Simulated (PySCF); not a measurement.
Gas-phase reaction: N + SiCl3 = SiN + 3 Cl

Energies from PySCF (xtb for GFN2), thermal terms from the rigid-rotor harmonic-oscillator model, ideal gas at 1 bar. The comparison is the NASA 1993 polynomial table, which mixes measured and estimated data. After a fit of one offset per element over all species, the range-separated, M06-2X, PBE0/def2-QZVP and CCSD(T)/def2-TZVPP enthalpies, where run, lie to one side of the table for SiCl3 (+68 kJ/mol), SiN (+118 kJ/mol): a fault of the table's entry, another state or a shared error of the levels is possible; this was not checked at source. † marks an energy on the PBE0/def2-TZVP geometry and frequencies; other levels use their own. Open shells (unrestricted): N (multiplicity 4), SiCl3 (multiplicity 2), SiN (multiplicity 2), Cl (multiplicity 2, electronic degeneracy 6). GFN2 has no spin-polarisation term. Spin-orbit splitting is ignored; it lowers the true energy and changes the entropy of Cl. B3LYP is the form with VWN-RPA correlation. The harmonic model lacks anharmonicity and excited electronic states, which grow with temperature; levels with a mode under 35 cm⁻¹ are left out. The table's entry may be an old estimate for SiCl3, SiN (not checked at source).

```json
[
 {"level": "table", "ΔH°(298 K), kJ": "654.0", "minus table": "-", "ΔG°(2000 K), kJ": "168.2"},
 {"level": "B3LYP/def2-TZVP†", "ΔH°(298 K), kJ": "648.0", "minus table": "-6.0", "ΔG°(2000 K), kJ": "159.2"},
 {"level": "GFN2-xTB", "ΔH°(298 K), kJ": "191.6", "minus table": "-462.4", "ΔG°(2000 K), kJ": "-278.4"},
 {"level": "PBE/def2-TZVP†", "ΔH°(298 K), kJ": "679.7", "minus table": "25.7", "ΔG°(2000 K), kJ": "190.9"},
 {"level": "PBE0/def2-SVP†", "ΔH°(298 K), kJ": "715.6", "minus table": "61.6", "ΔG°(2000 K), kJ": "226.8"},
 {"level": "LDA/def2-TZVP†", "ΔH°(298 K), kJ": "773.5", "minus table": "119.5", "ΔG°(2000 K), kJ": "284.7"},
 {"level": "ωB97M-V/def2-TZVP†", "ΔH°(298 K), kJ": "717.0", "minus table": "63.0", "ΔG°(2000 K), kJ": "228.2"},
 {"level": "ωB97X-V/def2-TZVP†", "ΔH°(298 K), kJ": "723.5", "minus table": "69.5", "ΔG°(2000 K), kJ": "234.8"}
]
```
